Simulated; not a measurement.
Parents of the type formyl-X, proton added and the species left after one step. Gas-phase values, no solvent. One relaxed conformer stands for each flexible species; it need not be the lowest. The site is fixed along the series; a substituent can offer a better one. Strings in code marks are SMILES.

Quantity: vertical ionisation energy (energy after one electron is removed minus that of the parent at the parent's geometry), in eV. The restricted reference of `[H]/[O+]=C\C=O` is unstable towards unrestricted orbitals.

A: `[H]/[O+]=C\C=O` (O–C–C–O torsion 180°)
B: `[H]/[O+]=C/SC` (C–S–C–O torsion 0°)
C: `[H]/[O+]=C\[SiH3]`

Task: Rank these by vertical ionisation energy (energy after one electron is removed minus that of the parent at the parent's geometry) (lowest first), as frozen-core MP2/cc-pVTZ // TPSSh-D3(BJ)/def2-TZVP gives it.

Result: B (16.62 eV), A (17.79 eV), C (18.43 eV)
